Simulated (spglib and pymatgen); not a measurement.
# RbSbWO$_{6}$: one structure

RbSbWO6: orthorhombic, a = 7.2917 Å, b = 7.4106 Å, c = 10.4660 Å, α = 90.00°, β = 90.00°, γ = 90.00°.

Problem. Give the spacings of the planes (1 -2 3) and (-1 1 1) and the angle between them.

Solution. d(1 -2 3) = 2.399 Å, d(-1 1 1) = 4.655 Å, angle between normals 108.1°; both lie in the zone [-5 -4 -1].

Problem. Compute d for (212) and (-2 2 1) and their interplanar angle.

Solution. d(212) = 2.774 Å, d(-2 2 1) = 2.522 Å, angle between normals 98.3°; both lie in the zone [-1 -2 2].

Problem. Compute d for (3 0 -2) and (2 -1 3) and their interplanar angle.

Solution. d(3 0 -2) = 2.204 Å, d(2 -1 3) = 2.386 Å, angle between normals 72.2°; both lie in the zone [-2 -13 -3].

Coordinates from mp-1543124 of the Materials Project (computed, not measured). Analysis: spglib and pymatgen, 0.01 Å.
